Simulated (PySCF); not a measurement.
C2H2, singlet, at a GFN2-xTB geometry; R2SCAN/pcseg-1 (PySCF).

Here is a job for PySCF.
```python
from pyscf import gto, scf, dft

mol = gto.Mole()
mol.atom = '''
    C    -0.42358987    0.04211197    0.18653528
    C     0.74588654   -0.07415368   -0.32846431
    H    -0.65829888    0.73527653    0.98225098
    H    -1.27548111   -0.54302623   -0.13067682
'''
mol.basis = 'pcseg-1'
mol.verbose = 4
mol.build()

mf = dft.RKS(mol)
mf.xc = 'r2scan'
mf.diis = False
mf.damp = 0.3
mf.diis_start_cycle = 200
mf.max_cycle = 150
mf.kernel()
```

What the program printed (banner, timings and long lists left out):

```
PySCF version 2.14.0

[INPUT] verbose = 4
[INPUT] num. atoms = 4
[INPUT] num. electrons = 14
[INPUT] charge = 0
[INPUT] spin (= nelec alpha-beta = 2S) = 0
[INPUT] symmetry False subgroup None
[INPUT] Mole.unit = angstrom
[INPUT] Symbol           X                Y                Z      unit          X                Y                Z       unit  Magmom
[...]
nuclear repulsion = 24.0605294324508
number of shells = 10
number of NR pGTOs = 64
number of NR cGTOs = 38
basis = pcseg-1
ecp = {}

******** <class 'pyscf.dft.rks.RKS'> ********
method = RKS
initial guess = minao
damping factor = 0.3
level_shift factor = 0
DIIS disabled
SCF conv_tol = 1e-09
SCF conv_tol_grad = None
SCF max_cycles = 150
direct_scf = True
direct_scf_tol = 1e-13
XC library pyscf.dft.libxc version 7.1.2
    S. Lehtola, C. Steigemann, M. J. T. Oliveira, and M. A. L. Marques,  SoftwareX 7, 1–5 (2018)
XC functionals = r2scan
    J. W. Furness, A. D. Kaplan, J. Ning, J. P. Perdew, and J. Sun,  J. Phys. Chem. Lett. 11, 8208–8215 (2020)
    J. W. Furness, A. D. Kaplan, J. Ning, J. P. Perdew, and J. Sun,  J. Phys. Chem. Lett. 11, 9248–9248 (2020)
    J. W. Furness, A. D. Kaplan, J. Ning, J. P. Perdew, and J. Sun,  J. Phys. Chem. Lett. 11, 8208–8215 (2020)
    J. W. Furness, A. D. Kaplan, J. Ning, J. P. Perdew, and J. Sun,  J. Phys. Chem. Lett. 11, 9248–9248 (2020)
radial grids:
    Treutler-Ahlrichs [JCP 102, 346 (1995); DOI:10.1063/1.469408] (M4) radial grids

becke partition: Becke, JCP 88, 2547 (1988); DOI:10.1063/1.454033
pruning grids: <function nwchem_prune>
grids dens level: 3
symmetrized grids: False
atomic radii adjust function: <function treutler_atomic_radii_adjust>
small_rho_cutoff = 0
Set gradient conv threshold to 3.16228e-05
Initial guess from minao.
tot grids = 47856
init E= -77.2376125775542
[...]
cycle= 1 E= -77.1686494774622  delta_E= 0.069  |g|= 0.274  |ddm|= 1.97
[...]
cycle= 2 E= -77.177655279789  delta_E= -0.00901  |g|= 0.188  |ddm|= 0.332
[...]
cycle= 3 E= -77.1747567660529  delta_E= 0.0029  |g|= 0.212  |ddm|= 0.332
[...]
cycle= 4 E= -77.1647211060277  delta_E= 0.01  |g|= 0.28  |ddm|= 0.407
[...]
cycle= 5 E= -77.1507031901457  delta_E= 0.014  |g|= 0.349  |ddm|= 0.547
[...]
cycle= 6 E= -77.1176386756233  delta_E= 0.0331  |g|= 0.491  |ddm|= 0.713
[...]
cycle= 7 E= -77.0838376452828  delta_E= 0.0338  |g|= 0.578  |ddm|= 0.943
[...]
cycle= 8 E= -76.9860452557541  delta_E= 0.0978  |g|= 0.837  |ddm|= 1.19
[...]
cycle= 9 E= -76.9309404176666  delta_E= 0.0551  |g|= 0.895  |ddm|= 1.55
[...]
cycle= 10 E= -76.6802229066426  delta_E= 0.251  |g|= 1.33  |ddm|= 1.85
[...]
cycle= 11 E= -76.6242454704431  delta_E= 0.056  |g|=  1.3  |ddm|= 2.52
[...]
cycle= 12 E= -76.046733076931  delta_E= 0.578  |g|= 1.97  |ddm|= 2.84
[...]
cycle= 13 E= -74.41400685172  delta_E= 1.63  |g|= 2.29  |ddm|= 8.13
[...]
cycle= 14 E= -73.2870174242675  delta_E= 1.13  |g|= 3.15  |ddm|= 8.62
[...]
cycle= 15 E= -73.0624675216344  delta_E= 0.225  |g|= 2.74  |ddm|= 8.09
[...]
cycle= 16 E= -73.187955048277  delta_E= -0.125  |g|= 3.17  |ddm|= 8.36
[...]
cycle= 17 E= -73.1234545881833  delta_E= 0.0645  |g|= 2.71  |ddm|= 8.57
[...]
cycle= 18 E= -73.2136379046281  delta_E= -0.0902  |g|= 3.17  |ddm|= 8.56
[...]
cycle= 19 E= -73.1275120372993  delta_E= 0.0861  |g|= 2.71  |ddm|= 8.57
[...]
cycle= 20 E= -73.2138121054144  delta_E= -0.0863  |g|= 3.17  |ddm|= 8.57
[...]
cycle= 21 E= -73.1273281091455  delta_E= 0.0865  |g|= 2.71  |ddm|= 8.57
[...]
cycle= 22 E= -73.2138741664573  delta_E= -0.0865  |g|= 3.17  |ddm|= 8.57
[...]
cycle= 23 E= -73.1273222211227  delta_E= 0.0866  |g|= 2.71  |ddm|= 8.57
[...]
cycle= 24 E= -73.213610306831  delta_E= -0.0863  |g|= 3.17  |ddm|= 8.57
[...]
cycle= 25 E= -73.1267383493932  delta_E= 0.0869  |g|= 2.71  |ddm|= 8.57
[...]
cycle= 26 E= -73.2081845200245  delta_E= -0.0814  |g|= 3.17  |ddm|= 8.57
[...]
cycle= 27 E= -73.1152520181523  delta_E= 0.0929  |g|= 2.72  |ddm|= 8.58
[...]
cycle= 28 E= -73.1274723225447  delta_E= -0.0122  |g|= 3.18  |ddm|= 8.54
[...]
[...]
[...]
cycle= 102 E= -72.9208309236061  delta_E= 0.0655  |g|= 3.17  |ddm|= 8.59
[...]
cycle= 103 E= -72.9863779369534  delta_E= -0.0655  |g|= 2.84  |ddm|= 8.59
[...]
cycle= 104 E= -72.920830923606  delta_E= 0.0655  |g|= 3.17  |ddm|= 8.59
[...]
cycle= 105 E= -72.9863779369533  delta_E= -0.0655  |g|= 2.84  |ddm|= 8.59
[...]
cycle= 106 E= -72.9208309236062  delta_E= 0.0655  |g|= 3.17  |ddm|= 8.59
[...]
cycle= 107 E= -72.9863779369533  delta_E= -0.0655  |g|= 2.84  |ddm|= 8.59
[...]
cycle= 108 E= -72.920830923606  delta_E= 0.0655  |g|= 3.17  |ddm|= 8.59
[...]
cycle= 109 E= -72.9863779369533  delta_E= -0.0655  |g|= 2.84  |ddm|= 8.59
[...]
cycle= 110 E= -72.920830923606  delta_E= 0.0655  |g|= 3.17  |ddm|= 8.59
[...]
cycle= 111 E= -72.9863779369534  delta_E= -0.0655  |g|= 2.84  |ddm|= 8.59
[...]
cycle= 112 E= -72.920830923606  delta_E= 0.0655  |g|= 3.17  |ddm|= 8.59
[...]
cycle= 113 E= -72.9863779369533  delta_E= -0.0655  |g|= 2.84  |ddm|= 8.59
[...]
cycle= 114 E= -72.9208309236062  delta_E= 0.0655  |g|= 3.17  |ddm|= 8.59
[...]
cycle= 115 E= -72.9863779369535  delta_E= -0.0655  |g|= 2.84  |ddm|= 8.59
[...]
cycle= 116 E= -72.9208309236061  delta_E= 0.0655  |g|= 3.17  |ddm|= 8.59
[...]
cycle= 117 E= -72.9863779369534  delta_E= -0.0655  |g|= 2.84  |ddm|= 8.59
[...]
cycle= 118 E= -72.9208309236063  delta_E= 0.0655  |g|= 3.17  |ddm|= 8.59
[...]
cycle= 119 E= -72.9863779369536  delta_E= -0.0655  |g|= 2.84  |ddm|= 8.59
[...]
cycle= 120 E= -72.9208309236062  delta_E= 0.0655  |g|= 3.17  |ddm|= 8.59
[...]
cycle= 121 E= -72.9863779369533  delta_E= -0.0655  |g|= 2.84  |ddm|= 8.59
[...]
cycle= 122 E= -72.9208309236061  delta_E= 0.0655  |g|= 3.17  |ddm|= 8.59
[...]
cycle= 123 E= -72.9863779369533  delta_E= -0.0655  |g|= 2.84  |ddm|= 8.59
[...]
cycle= 124 E= -72.920830923606  delta_E= 0.0655  |g|= 3.17  |ddm|= 8.59
[...]
cycle= 125 E= -72.9863779369534  delta_E= -0.0655  |g|= 2.84  |ddm|= 8.59
[...]
cycle= 126 E= -72.9208309236061  delta_E= 0.0655  |g|= 3.17  |ddm|= 8.59
[...]
cycle= 127 E= -72.9863779369534  delta_E= -0.0655  |g|= 2.84  |ddm|= 8.59
[...]
cycle= 128 E= -72.9208309236061  delta_E= 0.0655  |g|= 3.17  |ddm|= 8.59
[...]
cycle= 129 E= -72.9863779369533  delta_E= -0.0655  |g|= 2.84  |ddm|= 8.59
[...]
cycle= 130 E= -72.9208309236061  delta_E= 0.0655  |g|= 3.17  |ddm|= 8.59
[...]
cycle= 131 E= -72.9863779369533  delta_E= -0.0655  |g|= 2.84  |ddm|= 8.59
[...]
cycle= 132 E= -72.9208309236062  delta_E= 0.0655  |g|= 3.17  |ddm|= 8.59
[...]
cycle= 133 E= -72.9863779369533  delta_E= -0.0655  |g|= 2.84  |ddm|= 8.59
[...]
cycle= 134 E= -72.9208309236062  delta_E= 0.0655  |g|= 3.17  |ddm|= 8.59
[...]
cycle= 135 E= -72.9863779369533  delta_E= -0.0655  |g|= 2.84  |ddm|= 8.59
[...]
cycle= 136 E= -72.9208309236062  delta_E= 0.0655  |g|= 3.17  |ddm|= 8.59
[...]
cycle= 137 E= -72.9863779369535  delta_E= -0.0655  |g|= 2.84  |ddm|= 8.59
[...]
cycle= 138 E= -72.920830923606  delta_E= 0.0655  |g|= 3.17  |ddm|= 8.59
[...]
cycle= 139 E= -72.9863779369536  delta_E= -0.0655  |g|= 2.84  |ddm|= 8.59
[...]
cycle= 140 E= -72.9208309236063  delta_E= 0.0655  |g|= 3.17  |ddm|= 8.59
[...]
cycle= 141 E= -72.9863779369533  delta_E= -0.0655  |g|= 2.84  |ddm|= 8.59
[...]
cycle= 142 E= -72.9208309236062  delta_E= 0.0655  |g|= 3.17  |ddm|= 8.59
[...]
cycle= 143 E= -72.9863779369533  delta_E= -0.0655  |g|= 2.84  |ddm|= 8.59
[...]
cycle= 144 E= -72.9208309236062  delta_E= 0.0655  |g|= 3.17  |ddm|= 8.59
[...]
cycle= 145 E= -72.9863779369534  delta_E= -0.0655  |g|= 2.84  |ddm|= 8.59
[...]
cycle= 146 E= -72.9208309236061  delta_E= 0.0655  |g|= 3.17  |ddm|= 8.59
[...]
cycle= 147 E= -72.9863779369533  delta_E= -0.0655  |g|= 2.84  |ddm|= 8.59
[...]
cycle= 148 E= -72.9208309236062  delta_E= 0.0655  |g|= 3.17  |ddm|= 8.59
[...]
cycle= 149 E= -72.9863779369533  delta_E= -0.0655  |g|= 2.84  |ddm|= 8.59
[...]
cycle= 150 E= -72.9208309236061  delta_E= 0.0655  |g|= 3.17  |ddm|= 8.59
SCF not converged.
SCF energy = -72.9208309236061
```

The run did not converge; its last values are not results.
